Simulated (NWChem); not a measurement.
|  | SMILES | formula | geometry optimised at |
|---|---|---|---|
| A | O=C1OC[C@H](F)O1 | C3H3FO3 | PBE0/def2-SVP |
| B | [F][Ge]([OH])([F])[F] | GeHOF3 | PBE0/def2-SVP |
| C | [Si@H](CN)(F)N | CH7FN2Si | B3LYP/6-31G* (spherical d) |
| D | C[Si]S | CH4SSi, singlet | B3LYP/6-31G* (spherical d) |

Problem. Rank by dipole moment, lowest first, as NWChem gives it at PBE0/STO-3G. Flexible species stand in one conformer each, which need not be the lowest.

Solution. D (0.81 D), B (1.32 D), C (1.84 D), A (3.43 D)
